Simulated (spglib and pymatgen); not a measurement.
```yaml
crystal:
  lattice:
    - [-4.30882, 4.30882, 3.60054]
    - [4.30882, -4.30882, 3.60054]
    - [4.30882, 4.30882, -3.60054]
  atoms:
    - { symbol: In, position: [0.75000, 0.75000, 0.00000] }
    - { symbol: In, position: [0.25000, 0.25000, 0.00000] }
    - { symbol: In, position: [0.25000, 0.75000, 0.50000] }
    - { symbol: In, position: [0.75000, 0.25000, 0.50000] }
    - { symbol: Te, position: [0.67918, 0.17918, 0.85836] }
    - { symbol: Te, position: [0.32082, 0.82082, 0.14164] }
    - { symbol: Te, position: [0.17918, 0.32082, 0.50000] }
    - { symbol: Te, position: [0.82082, 0.67918, 0.50000] }
```

Q: Give the reciprocal lattice vectors (with 2π) and the volume of the Brillouin zone.

A: rows in 1/Å:
```
0.0000  0.7291  0.8725
0.7291  0.0000  0.8725
0.7291  0.7291  0.0000
```

Zone volume 0.9277 Å⁻³.

Q: How many irreducible k-points remain of a Γ-centred 6×6×6 mesh, with time reversal?

A: 30 of 216.

Coordinates from mp-20320 of the Materials Project (computed, not measured). Analysis: spglib and pymatgen, 0.01 Å.
